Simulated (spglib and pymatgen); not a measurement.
An unreduced description of a crystal follows.

```cif
data_Lu10Si6
_chemical_formula_sum 'Lu10 Si6'
_space_group_name_H-M_alt 'P 1'
_space_group_IT_number 1
_cell_length_a 10.24451
_cell_length_b 6.15490
_cell_length_c 10.24450
_cell_angle_alpha 126.927
_cell_angle_beta 87.625
_cell_angle_gamma 126.927
loop_
_space_group_symop_operation_xyz
  'x, y, z'
loop_
_atom_site_label
_atom_site_type_symbol
_atom_site_fract_x
_atom_site_fract_y
_atom_site_fract_z
_atom_site_occupancy
Lu1 Lu 0.67174 0.65590 0.52021 1
Lu2 Lu 0.00507 0.65590 0.18687 1
Lu3 Lu 0.67174 0.15590 0.52021 1
Lu4 Lu 0.33841 0.64770 0.09534 1
Lu5 Lu 0.09661 0.66410 0.85354 1
Lu6 Lu 0.33841 0.66410 0.61174 1
Lu7 Lu 0.58021 0.64770 0.85354 1
Lu8 Lu 0.00507 0.15590 0.18687 1
Lu9 Lu 0.58021 0.38950 0.09534 1
Lu10 Lu 0.09661 0.92230 0.61174 1
Si1 Si 0.33841 0.30048 0.24812 1
Si2 Si 0.94383 0.01132 0.85354 1
Si3 Si 0.33841 0.01132 0.45896 1
Si4 Si 0.73299 0.30048 0.85354 1
Si5 Si 0.73299 0.19506 0.24812 1
Si6 Si 0.94383 0.11674 0.45896 1
```

Q: Determine the space group and list the independent atoms.

A: Hexagonal, point group 6/mmm, Pearson symbol hP16; the primitive cell holds 16 atoms. Sites, in one of the equivalent choices of origin:

Space group P6₃/mcm (No. 193); a = b = 8.189 Å, c = 6.155 Å, α = β = 90.00°, γ = 120.00°

```tsv
atom	site	symmetry	x	y	z
Lu	4d	3.2	0.3333	0.6667	0.0000
Lu	6g	m2m	0.2418	0.2418	0.7500
Si	6g	m2m	0.3946	0.3946	0.2500
```

Coordinates from mp-11908 of the Materials Project (computed, not measured). Worked out with spglib and pymatgen to 0.01 Å.
